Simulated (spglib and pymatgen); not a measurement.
# Gd(Ni2B)6 in Cmc2₁

Space group Cmc2₁ (No. 36); a = 9.560 Å, b = 7.361 Å, c = 10.973 Å, α = β = γ = 90.00°

```tsv
atom	site	symmetry	x	y	z
Gd	4a	m..	0.0000	0.1658	0.9974
Ni	4a	m..	0.0000	0.4349	0.4188
Ni	4a	m..	0.0000	0.2176	0.5993
Ni	8b	1	0.1308	0.3258	0.2340
Ni	8b	1	0.1319	0.0135	0.7554
Ni	8b	1	0.3062	0.0349	0.0679
Ni	8b	1	0.1827	0.1870	0.4369
Ni	8b	1	0.3694	0.1569	0.2760
B	4a	m..	0.0000	0.1640	0.3381
B	4a	m..	0.0000	0.5118	0.1539
B	8b	1	0.2152	0.4589	0.3851
B	8b	1	0.2934	0.3049	0.1224
```

Question: Do the factor-group analysis of the Γ-point phonons.

Answer: Point group mm2, 38 atoms in the primitive cell, 114 modes. Γ = 31A1 + 26A2 + 26B1 + 31B2. Acoustic: A1 + B1 + B2. IR active: 30A1 + 25B1 + 30B2. Raman active: 30A1 + 26A2 + 25B1 + 30B2. Silent: none. (Labels as in phonopy's character tables, standard setting.)

Coordinates from mp-1204079 of the Materials Project (computed, not measured). Worked out with spglib and pymatgen to 0.01 Å.
